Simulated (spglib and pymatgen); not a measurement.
## Hg(SbO$_{3}$)$_{2}$: one structure

Space group P-31m (No. 162); a = b = 5.298 Å, c = 4.924 Å, α = β = 90.00°, γ = 120.00°

```json
[
 {"atom": "Hg", "site": "1a", "symmetry": "-3.m", "x": "0.0000", "y": "0.0000", "z": "0.0000"},
 {"atom": "Sb", "site": "2d", "symmetry": "3.2", "x": "0.3333", "y": "0.6667", "z": "0.5000"},
 {"atom": "O", "site": "6k", "symmetry": "..m", "x": "0.3712", "y": "0.3712", "z": "0.7200"}
]
```

Q: With the formal charges Hg +2, Sb +5, O -2, give the electrostatic site potentials and the Ewald energy per formula unit.

A: Ewald energy -423.91 eV per Hg(SbO3)2 (-40902 kJ/mol). Potentials: Hg (1a) -24.28 V, Sb (2d) -49.12 V, O (6k) 25.67 V (zero of potential: the cell average). This is the point-charge term alone, without repulsion, polarisation or covalency.

Coordinates from mp-754065 of the Materials Project (computed, not measured). By spglib and pymatgen, symprec 0.01 Å.
